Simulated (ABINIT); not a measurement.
A self-consistent single point of KCl (I4mm, 2 atoms in the cell) with ABINIT

Method: PBE, norm-conserving pseudopotentials (PseudoDojo nc-sr-05 PBE standard) (plane waves; ABINIT).

Input:

```
# KCl, PseudoDojo nc-sr-05 PBE standard
pp_dirpath "./"
pseudos "K.upf, Cl.upf"
acell 3*1.0 Angstrom
rprim
         0.0000000000    3.1355650000    3.1355650000
         3.1355650000   -0.0000000000    3.1355650000
         3.1355650000    3.1355650000    0.0000000000
natom 2
ntypat 2
znucl 19 17
typat 1 2
xcart
         5.9253590960    5.9253590960    0.0944857761
         5.9253590960    5.9253590960    5.9253590960
ecut 37 Ha
ixc 11
occopt 3
tsmear 0.02 eV
nband 13
kptopt 1
ngkpt 3 3 3
nshiftk 1
shiftk 0 0 0
nstep 80
toldfe 1.0e-09
prtwf 0
prtden 0
prtvol 1
enunit 1
```

Output, abridged:

```
 Symmetries : space group I4 m m (#107); Bravais tI (body-center tetrag.)

 -outvars: echo values of preprocessed input variables --------
            acell      1.8897261329E+00  1.8897261329E+00  1.8897261329E+00 Bohr
             ecut      3.70000000E+01 Hartree
           enunit           1
              ixc          11
         kptrlatt        3    0    0      0    3    0      0    0    3
          kptrlen      2.51391697E+01
            natom           2
            nband          13
            ngfft          48      48      48
             nkpt           6
            nstep          80
             nsym           8
           ntypat           2
           occopt           3
            rprim      0.0000000000E+00  3.1355650000E+00  3.1355650000E+00
                       3.1355650000E+00 -0.0000000000E+00  3.1355650000E+00
                       3.1355650000E+00  3.1355650000E+00  0.0000000000E+00
          spgroup         107
           toldfe      1.00000000E-09 Hartree
           tsmear      7.34986508E-04 Hartree
            typat      1  2
             xred      7.9729999614E-03  7.9729999614E-03  9.9202699567E-01
                       4.9999999782E-01  4.9999999782E-01  4.9999999782E-01
            znucl       19.00000   17.00000

== DATASET  1 ==================================================================

 Exchange-correlation functional for the present dataset will be:
  GGA: Perdew-Burke-Ernzerhof functional - ixc=11
 Citation for XC functional:
  J.P.Perdew, K.Burke, M.Ernzerhof, PRL 77, 3865 (1996)

 Real(R)+Recip(G) space primitive vectors, cartesian coordinates (Bohr,Bohr^-1):
 R(1)=  0.0000000  5.9253591  5.9253591  G(1)= -0.0843831  0.0843831  0.0843831
 R(2)=  5.9253591  0.0000000  5.9253591  G(2)=  0.0843831 -0.0843831  0.0843831
 R(3)=  5.9253591  5.9253591  0.0000000  G(3)=  0.0843831  0.0843831 -0.0843831
 Unit cell volume ucvol=  4.1607730E+02 bohr^3
 Angles (23,13,12)=  6.00000000E+01  6.00000000E+01  6.00000000E+01 degrees

 getcut: wavevector=  0.0000  0.0000  0.0000  ngfft=  48  48  48
         ecut(hartree)=     37.000   => boxcut(ratio)=   2.09192

12 -101130 2 -1 2222                          pspcod,pspxc,lmax,lloc,mmax
     nproj     2     2     2

12 -101130 2 -1 1028                          pspcod,pspxc,lmax,lloc,mmax
     nproj     2     2     2

   2.80825526E+02                                ecore*ucvol(ha*bohr**3)

_setup2: Arith. and geom. avg. npw (full set) are    4463.889    4463.887

--- !BeginCycle
solver: {iscf: 7, nstep: 80, nline: 4, wfoptalg: 0, }
tolerances: {toldfe: 1.00E-09, }
...

     iter   Etot(hartree)      deltaE(h)  residm     vres2
 ETOT  1  -46.569254454255    -4.657E+01 2.776E-02 1.946E+02
 ETOT  2  -46.596219861391    -2.697E-02 4.735E-03 1.754E+01
 ETOT  3  -46.598075036975    -1.855E-03 3.563E-03 1.338E+00
 ETOT  4  -46.598115523297    -4.049E-05 2.517E-03 7.946E-02
 ETOT  5  -46.598116649840    -1.127E-06 2.738E-03 1.212E-03
 ETOT  6  -46.598116680180    -3.034E-08 1.876E-03 2.174E-05
 ETOT  7  -46.598116683176    -2.996E-09 1.727E-03 1.751E-06
 ETOT  8  -46.598116683431    -2.550E-10 8.659E-04 4.156E-08
 ETOT  9  -46.598116683433    -2.572E-12 6.514E-04 3.336E-09

 At SCF step    9, etot is converged :
  for the second time, diff in etot=  2.572E-12 < toldfe=  1.000E-09

 Cartesian components of stress tensor (hartree/bohr^3)
  sigma(1 1)= -3.29341612E-05  sigma(3 2)=  0.00000000E+00
  sigma(2 2)= -3.29341612E-05  sigma(3 1)=  0.00000000E+00
  sigma(3 3)= -3.52568526E-05  sigma(2 1)=  0.00000000E+00

 ----iterations are completed or convergence reached----

 reduced coordinates (array xred) for    2 atoms
       0.007972999961      0.007972999961      0.992026995674
       0.499999997818      0.499999997818      0.499999997818
 cartesian forces (eV/Angstrom) at end:
    1      0.00000000000000    -0.00000000000000    -0.06953699390251
    2     -0.00000000000000     0.00000000000000     0.06953699390251
 frms,max,avg= 4.0147202E-02 6.9536994E-02   0.000E+00  0.000E+00  3.813E-07 e/A
 length scales=  1.889726132886  1.889726132886  1.889726132886 bohr
              =  1.000000000000  1.000000000000  1.000000000000 angstroms
 Fermi (or HOMO) energy (eV) =   1.43805   Average Vxc (eV)=  -7.68004
 Eigenvalues (   eV  ) for nkpt=   6  k points:
 kpt#   1, nband= 13, wtk=  0.03704, kpt=  0.0000  0.0000  0.0000 (reduced coord)
 -27.34356  -12.29834  -10.80405  -10.80405  -10.80376   -0.16952   -0.16952   -0.16941
   5.05495    8.20180    8.20271    8.20273    9.06462
 prteigrs : prtvol=0 or 1, do not print more k-points.

--- !EnergyTerms
comment             : Components of total free energy in Hartree
kinetic             :  1.59248717317504E+01
hartree             :  9.88576490632295E+00
xc                  : -1.09401051883427E+01
Ewald energy        : -3.09378403047505E+01
psp_core            :  6.74935938222878E-01
local_psp           : -3.76445450103274E+01
non_local_psp       :  6.43880124369119E+00
internal            : -4.65981166834332E+01
'-kT*entropy'       :  5.01757169413105E-16
total_energy        : -4.65981166834332E+01
total_energy_eV     : -1.26799924022597E+03
band_energy         : -5.43237898646096E+00
...

-Cartesian components of stress tensor (GPa)         [Pressure=  9.9173E-01 GPa]
- sigma(1 1)= -9.68956313E-01  sigma(3 2)=  0.00000000E+00
- sigma(2 2)= -9.68956313E-01  sigma(3 1)=  0.00000000E+00
- sigma(3 3)= -1.03729224E+00  sigma(2 1)=  0.00000000E+00

 Calculation completed.
```

The run converged in 9 iterations.

The starting cell has typed, rounded lattice constants, without a prior relaxation at this level. Its lattice was rescaled by up to half a per cent. One atom was moved a little off its site on purpose.
